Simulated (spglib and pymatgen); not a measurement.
Be2V structure problem

A powder of Be₂V is hexagonal.

Simulated powder pattern, Cu Kα, λ = 1.54184 Å (kinematic, ideal powder, no thermal factors, no anomalous dispersion; the 18 strongest lines at most, above 1 %, up to 2θ = 90°):

```csv
2θ (°),I/Imax (%)
23.55,69
25.33,33
26.79,52
34.86,25
41.40,87
45.54,100
48.18,15
49.16,62
50.00,25
63.23,19
65.37,6.0
66.87,6.8
71.58,13
75.51,12
78.43,33
81.14,13
86.21,14
89.99,12
```

Assign Miller indices and find the cell.

Centring P, a = b = 4.362 Å, c = 7.033 Å, α = β = 90.00°, γ = 120.00°. Lines: 23.55° (1 0 -1 0), 25.33° (0002), 26.79° (1 0 -1 1), 34.86° (1 0 -1 2), 41.40° (1 1 -2 0), 45.54° (1 0 -1 3), 48.18° (2 0 -2 0), 49.16° (1 1 -2 2), 50.00° (2 0 -2 1), 63.23° (2 0 -2 3), 65.37° (2 1 -3 0), 66.87° (2 1 -3 1), 71.58° (1 0 -1 5), 75.51° (3 0 -3 0), 78.43° (2 1 -3 3), 81.14° (3 0 -3 2), 86.21° (2 0 -2 5), 89.99° (2 2 -4 0). The structure behind the pattern has space group P6₃/mmc (No. 194); the lines alone need not fix it.

Coordinates from mp-11281 of the Materials Project (computed, not measured). Worked out with spglib and pymatgen to 0.01 Å.
